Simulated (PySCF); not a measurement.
Gas-phase reaction: 2 SrCl + 2 F = 2 SrF + Cl2

Energies from PySCF (xtb for GFN2), thermal terms from the rigid-rotor harmonic-oscillator model, ideal gas at 1 bar. Table values come from the NASA 1993 polynomials. † marks an energy on the PBE0/def2-TZVP geometry and frequencies; other levels use their own. MP2 freezes the core. Open shells (unrestricted): SrCl (multiplicity 2), F (multiplicity 2, electronic degeneracy 6), SrF (multiplicity 2); the rest are closed-shell singlets. GFN2 has no spin-polarisation term. Spin-orbit splitting is ignored; it lowers the true energy and changes the entropy of F. B3LYP is the form with VWN-RPA correlation. Sr: scalar-relativistic def2 core potential, no spin-orbit coupling. For this reaction the table lies outside the span of B3LYP, CCSD(T), M06-2X, MP2, PBE0, r2SCAN, ωB97M-V, ωB97X-V in their largest bases here; which side is off was not settled. MP2 isn't extrapolated to the basis-set limit; its ΔH°(298 K) is -421.7 kJ in def2-SVP and -490.5 kJ in def2-TZVPP. The harmonic model lacks anharmonicity and excited electronic states, which grow with temperature; levels with a mode under 35 cm⁻¹ are left out. The table's entry may be an old estimate for SrCl, SrF (not checked at source).

```
level               ΔH°(298 K), kJ  minus table  ΔG°(800 K), kJ
------------------  --------------  -----------  --------------
table                       -500.2            -          -401.6
B3LYP/def2-TZVP†            -474.0         26.2          -372.9
BLYP/def2-TZVP†             -524.6        -24.4          -423.5
GFN2-xTB                    -613.2       -113.0          -510.8
M06-2X/def2-TZVP†           -444.1         56.1          -343.0
MP2/def2-TZVPP†             -490.5          9.7          -389.4
PBE/def2-SVP                -511.5        -11.3          -411.7
LDA/def2-TZVP†              -663.2       -163.0          -562.1
ωB97X-V/def2-TZVP†          -463.3         36.9          -362.2
```
